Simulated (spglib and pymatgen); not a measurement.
# Ba$_{2}$V$_{3}$P$_{6}$HO$_{22}$ structure problem

```xyz
34
Lattice="4.9213 0.0000 0.0000 0.4124 8.0229 0.0000 0.1557 0.2524 11.4797" Properties=species:S:1:pos:R:3 pbc="T T T"
Ba     3.6186     0.0912     2.0319
Ba     1.8708     8.1841     9.4478
V      0.0778     0.1262     5.7399
V      3.7670     4.0170     2.3304
V      1.7224     4.2584     9.1494
H      2.6669     4.0115     0.0000
P      1.1953     5.6770     0.5843
P      4.2942     2.5983    10.8954
P      1.3278     2.5135     3.9376
P      4.1616     5.7618     7.5422
P      2.9757     6.1768     4.8858
P      2.5137     2.0986     6.5940
O      4.8324     5.4975     1.4315
O      0.6570     2.7779    10.0482
O      2.2588     4.5659     0.9884
O      3.2306     3.7094    10.4913
O      1.7036     7.1157     0.8116
O      3.7858     1.1596    10.6681
O      1.0932     5.7029    10.5556
O      4.3962     2.5724     0.9241
O      0.7728     1.0776     3.9846
O      4.7167     7.1977     7.4951
O      0.3048     3.5650     3.5599
O      5.1846     4.7103     7.9199
O      3.6804     5.3169     6.0625
O      1.8090     2.9584     5.4173
O      2.5742     2.5126     3.0180
O      2.9152     5.7628     8.4617
O      3.8621     7.4357     4.6734
O      1.6273     0.8396     6.8063
O      1.5625     6.5123     5.3335
O      3.9269     1.7630     6.1463
O      2.9773     5.3658     3.6138
O      2.5121     2.9096     7.8659
```

Question: What is the symmetry of this crystal? Give space group, standard cell and sites.

Answer: Triclinic, point group -1, Pearson symbol aP34; the primitive cell holds 34 atoms. Sites, in one of the equivalent choices of origin:

Space group P-1 (No. 2); a = 4.9213 Å, b = 8.0335 Å, c = 11.4836 Å, α = 88.70°, β = 89.22°, γ = 87.06°

| atom | site | symmetry | x | y | z |
|---|---|---|---|---|---|
| Ba | 2i | 1 | 0.7292 | 0.0058 | 0.1770 |
| V | 1b | -1 | 0.0000 | 0.0000 | 0.5000 |
| V | 2i | 1 | 0.7176 | 0.4943 | 0.2030 |
| H | 1e | -1 | 0.5000 | 0.5000 | 0.0000 |
| P | 2i | 1 | 0.1821 | 0.7060 | 0.0509 |
| P | 2i | 1 | 0.2336 | 0.3025 | 0.3430 |
| P | 2i | 1 | 0.4722 | 0.2435 | 0.5744 |
| O | 2i | 1 | 0.0791 | 0.3187 | 0.8753 |
| O | 2i | 1 | 0.4088 | 0.5664 | 0.0861 |
| O | 2i | 1 | 0.2698 | 0.8847 | 0.0707 |
| O | 2i | 1 | 0.8641 | 0.3181 | 0.0805 |
| O | 2i | 1 | 0.1357 | 0.1234 | 0.3471 |
| O | 2i | 1 | 0.0157 | 0.4346 | 0.3101 |
| O | 2i | 1 | 0.3230 | 0.3539 | 0.4719 |
| O | 2i | 1 | 0.4892 | 0.3049 | 0.2629 |
| O | 2i | 1 | 0.3047 | 0.0860 | 0.5929 |
| O | 2i | 1 | 0.2360 | 0.7971 | 0.4646 |
| O | 2i | 1 | 0.4602 | 0.3411 | 0.6852 |

The structure is the DFT-relaxed one (GGA, GGA+U or r2SCAN) of Materials Project entry mp-728780. By spglib and pymatgen, symprec 0.01 Å.
